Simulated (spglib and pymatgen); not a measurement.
A powder of SmGeAu is hexagonal.

Simulated powder pattern, Ag Kα, λ = 0.560885 Å (kinematic, ideal powder, no thermal factors, no anomalous dispersion; the 18 strongest lines at most, above 1 %, up to 2θ = 30°):

```
2θ (°)  I/Imax (%)
------  ----------
8.33           6.1
9.36            28
11.82          100
14.53           68
15.07           16
16.70           12
16.77          6.5
17.31          6.2
18.77           29
20.99          6.5
22.21           31
22.57          8.7
22.67          5.9
23.82           29
25.31           14
25.63          7.2
26.57          6.9
29.31          8.7
```

Problem. What lattice and cell parameters give these lines?

Solution. Centring P, a = 4.4346 Å, b = 4.4346 Å, c = 7.7240 Å, α = 90.00°, β = 90.00°, γ = 120.00°. Lines: 8.33° (0002), 9.36° (1 0 -1 1), 11.82° (1 0 -1 2), 14.53° (1 1 -2 0), 15.07° (1 0 -1 3), 16.70° (0004), 16.77° (1 1 -2 2), 17.31° (2 0 -2 1), 18.77° (2 0 -2 2), 20.99° (2 0 -2 3), 22.21° (1 1 -2 4), 22.57° (1 0 -1 5), 22.67° (2 1 -3 1), 23.82° (2 1 -3 2), 25.31° (3 0 -3 0), 25.63° (2 1 -3 3), 26.57° (1 0 -1 6), 29.31° (2 2 -4 0). The structure behind the pattern has space group P6₃mc (No. 186); the lines alone need not fix it.

The structure is the DFT-relaxed one (GGA, GGA+U or r2SCAN) of Materials Project entry mp-1019101. By spglib and pymatgen, symprec 0.01 Å.
